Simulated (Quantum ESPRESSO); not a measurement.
Ca$_{4}$SeS$_{3}$, space group Pm-3m (No. 221):

```
CELL_PARAMETERS angstrom
      5.77148     0.00000     0.00000
      0.00000     5.77148     0.00000
      0.00000     0.00000     5.77148
ATOMIC_POSITIONS crystal
  Ca 0.00000 0.00000 0.00000
  Se 0.50000 0.00000 0.00000
  Ca 0.00000 0.50000 0.50000
  S  0.50000 0.50000 0.50000
  Ca 0.50000 0.00000 0.50000
  S  0.00000 0.00000 0.50000
  Ca 0.50000 0.50000 0.00000
  S  0.00000 0.50000 0.00000
```
The cell was made here from a computed Materials Project entry: one of 4 S replaced by Se, cell and atoms relaxed (PBE without dispersion, pw.x of a modified build of Quantum ESPRESSO, symmetry kept). The parent is CaS in Fm-3m; whether this form has been observed was not checked. The swapped cell is a model, not a known phase. Stability against distortions was not tested.

```csv
site,Wyckoff letter,site symmetry
Ca1,c,4/mmm
Se,b,m-3m
Ca2,a,m-3m
S,d,4/mmm
```

Cores are frozen. Ca had no test against all-electron runs.

Problem. Where does symmetry force the field gradient to vanish or to be axial, and what does a PBE PAW density (pw.x of Quantum ESPRESSO, JTH datasets) with the all-electron reconstruction of Petrilli and co-workers give?

Solution. 
```json
[
 {"site": "Ca1", "by symmetry": "axial, η = 0 (an axis of order 3 or more)", "Vzz (a.u.)": "-0.038", "η_Q": "0.00"},
 {"site": "Se", "by symmetry": "vanishes (cubic site)", "Vzz (a.u.)": "0", "η_Q": "–"},
 {"site": "Ca2", "by symmetry": "vanishes (cubic site)", "Vzz (a.u.)": "0", "η_Q": "–"},
 {"site": "S", "by symmetry": "axial, η = 0 (an axis of order 3 or more)", "Vzz (a.u.)": "under 0.02", "η_Q": "–"}
]
```
